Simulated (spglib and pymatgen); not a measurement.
## Rb₂VCl₆: a form to analyse

```
Rb2VCl6
1.0
    0.00000     4.96048     4.96048
    4.96048     0.00000     4.96048
    4.96048     4.96048     0.00000
Rb V Cl
2 1 6
Cartesian
  2.48024   2.48024   2.48024
  7.44072   7.44072   7.44072
  0.00000   0.00000   0.00000
  2.31893   4.96048   4.96048
  7.60203   4.96048   4.96048
  4.96048   2.31893   4.96048
  4.96048   7.60203   4.96048
  4.96048   4.96048   2.31893
  4.96048   4.96048   7.60203
```

Compute the reciprocal basis b1, b2, b3 (a_i·b_j = 2π δ_ij).

rows in 1/Å:
```
-0.6333   0.6333   0.6333
 0.6333  -0.6333   0.6333
 0.6333   0.6333  -0.6333
```

Zone volume 1.016 Å⁻³.

How many irreducible k-points remain of a Γ-centred 6×6×6 mesh, with time reversal?

16 of 216.

Which high-symmetry points and path would a band plot use?

Several could match; the one computed here: the path of Hinuma et al. (seekpath, lattice type cF2): Γ–X, X–U, K–Γ, Γ–L, L–W, W–X.

```tsv
point	k1	k2	k3
Γ	0.0000	0.0000	0.0000
X	0.5000	0.0000	0.5000
U	0.6250	0.2500	0.6250
K	0.3750	0.3750	0.7500
L	0.5000	0.5000	0.5000
W	0.5000	0.2500	0.7500
```

Structure: Materials Project mp-1207222, relaxed with DFT. Worked out with spglib and pymatgen to 0.01 Å.
